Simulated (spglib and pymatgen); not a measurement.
GdNi structure problem

Consider the following.

```
GdNi
1.0
    1.88533    -5.16118     0.00000
    1.88533     5.16118     0.00000
    0.00000     0.00000     4.17483
Gd Ni
2 2
Direct
  0.13916   0.86084   0.75000
  0.86084   0.13916   0.25000
  0.56996   0.43004   0.25000
  0.43004   0.56996   0.75000
```

Problem. Reduce this cell to its standard setting and name the space group.

Solution. Orthorhombic, point group mmm, Pearson symbol oS8; the primitive cell holds 4 atoms. Sites, in one of the equivalent choices of origin:

Space group Cmcm (No. 63); a = 3.771 Å, b = 10.322 Å, c = 4.175 Å, α = 90.00°, β = 90.00°, γ = 90.00°

```csv
atom,site,symmetry,x,y,z
Gd,4c,m2m,0.0000,0.1392,0.2500
Ni,4c,m2m,0.0000,0.4300,0.2500
```

Coordinates from mp-542632 of the Materials Project (computed, not measured). By spglib and pymatgen, symprec 0.01 Å.
